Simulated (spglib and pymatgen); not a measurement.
Film: Li3YSb2, P-3m1 (No. 164), a = b = 4.5315 Å, c = 7.1874 Å, α = β = 90.00°, γ = 120.00°.

Substrate: Ge, Fd-3m, origin choice 1 (No. 227), a = b = c = 5.6749 Å, α = β = γ = 90.00°; face (110).

Task: How well do low-index faces of Li3YSb2 match Ge (110)? Give a small common cell within about 3 % in length and 1 % in angle.

Result: Several could match; the one computed here: lattice matching after Zur and McGill, cells up to 250 Å², about 3 % in length and 1 % in angle, strain as put on the film; geometry alone, chemistry at the interface ignored.

```json
[
 {"film face": "(001)", "film meshes": "5", "substrate meshes": "4", "area (Å²)": "91.1", "side 1 (Å)": "8.03", "side 2 (Å)": "12.04", "angle (°)": "70.5", "strain 1 (%)": "+2.3", "strain 2 (%)": "+0.4"},
 {"film face": "(100)", "film meshes": "none", "substrate meshes": "–", "area (Å²)": "–", "side 1 (Å)": "–", "side 2 (Å)": "–", "angle (°)": "–", "strain 1 (%)": "–", "strain 2 (%)": "–"},
 {"film face": "(110)", "film meshes": "4", "substrate meshes": "10", "area (Å²)": "227.7", "side 1 (Å)": "8.03", "side 2 (Å)": "28.37", "angle (°)": "90.0", "strain 1 (%)": "+2.3", "strain 2 (%)": "-1.3"},
 {"film face": "(012)", "film meshes": "none", "substrate meshes": "–", "area (Å²)": "–", "side 1 (Å)": "–", "side 2 (Å)": "–", "angle (°)": "–", "strain 1 (%)": "–", "strain 2 (%)": "–"}
]
```

Ge: Coordinates from mp-32 of the Materials Project (computed, not measured).

The structure is the DFT-relaxed one (GGA, GGA+U or r2SCAN) of Materials Project entry mp-1206280. Analysis: spglib and pymatgen, 0.01 Å.
